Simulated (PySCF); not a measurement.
Nb(S)(Cl)2(Me) (CH3Cl2NbS), SMILES [S]=[Nb]([Cl])([CH3])[Cl], multiplicity 1.

Geometry optimised at B3LYP-D3(BJ)/def2-SVP. The multiplicity is an assumed one; no other spin state was optimised. The structure was generated by enumeration; whether it is a known compound was not checked. The def2 effective core potentials stand for the cores of Nb; spin–orbit coupling is left out.

Calculation: PBE0/def2-TZVP (PySCF).

Symmetry labels are those of the subgroup Cs that the program uses (full group Cs).

Question: List the valence orbital energies around the gap with their symmetry. (The exact figures need the calculation; the answer reports its results.)

Answer: 
| orbital | symmetry | energy (eV) |
|---|---|---|
| HOMO−7 | A' | -10.47 |
| HOMO−6 | A" | -10.29 |
| HOMO−5 | A' | -10.22 |
| HOMO−4 | A" | -9.80 |
| HOMO−3 | A' | -9.18 |
| HOMO−2 | A' | -9.12 |
| HOMO−1 | A' | -8.31 |
| HOMO | A" | -8.15 |
| LUMO | A" | -3.15 |
| LUMO+1 | A' | -2.95 |
| LUMO+2 | A" | -1.98 |
| LUMO+3 | A' | -1.85 |
